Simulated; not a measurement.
This concerns the surface energy of the TiN(111) slab, the mean of its two faces, with the listed reservoirs for the atoms in excess. Reaction: 5 TiN (rock salt) → cell A + 1/2 N2 (gas).

Cell A: a slab of TiN (rock salt, Fm-3m) cut along (111), 9 atoms, hexagonal cell of 3.00 Å (7.8 Å²), symmetry P-3m1, 9.6 Å thick under 16 Å of vacuum, in-plane vectors held at the crystal's; planes from bottom to top: Ti | N | Ti | N | Ti | N | Ti | N | Ti; all atoms within 0.5 Å of the crystal's sites, so no reconstruction; partly filled levels (a metallic host or states in the gap) with PBE; spin state with PBE: parallel moments, net moment 1.0 μB a cell, k-point mesh 11×11×1.
```
CELL_PARAMETERS angstrom
      3.00310     0.00000     0.00000
     -1.50155     2.60076     0.00000
      0.00000     0.00000    25.80810
ATOMIC_POSITIONS crystal
  Ti 0.00013 0.00688 0.31453
  N  0.66694 0.34042 0.35647
  Ti 0.33369 0.67381 0.40487
  N  0.00039 0.00718 0.45331
  Ti 0.66721 0.34061 0.50047
  N  0.33387 0.67412 0.54762
  Ti 0.00057 0.00751 0.59606
  N  0.66727 0.34093 0.64446
  Ti 0.33405 0.67445 0.68640
```

Reference: TiN (rock salt, Fm-3m), 2 atoms in the cell, a perfect crystal on lattice vectors that match the other cells'; metallic (partly filled levels) with PBE; spin state with PBE: run without spin, k-point mesh 11×11×12 on the run's own vectors.

Reference: an isolated N2 molecule (singlet) in a box of 11 × 11 × 13 Å.

Plane-wave PAW calculations with the program, its default PAW set, cutoff 420 eV. The structures are at rest with PBE, within the held lattices. Neutral cells; Fermi-Dirac smearing of at most 0.05 eV in the solids, energies taken to zero width. A dispersion term (D3(BJ), or D4 for r2SCAN) was computed beside these levels and is taken off wherever the name lacks it. No zero-point or thermal terms. The structures are the rest points that the relaxations reached, not proven lowest. Spin states are those reached from the starting moments, not proven ground states. Values are for these cell sizes.

### Question
Estimate the value that PBE returns for this input.

### Answer
5.23 J/m², for 5 TiN (rock salt) → cell A + 1/2 N2 (gas).
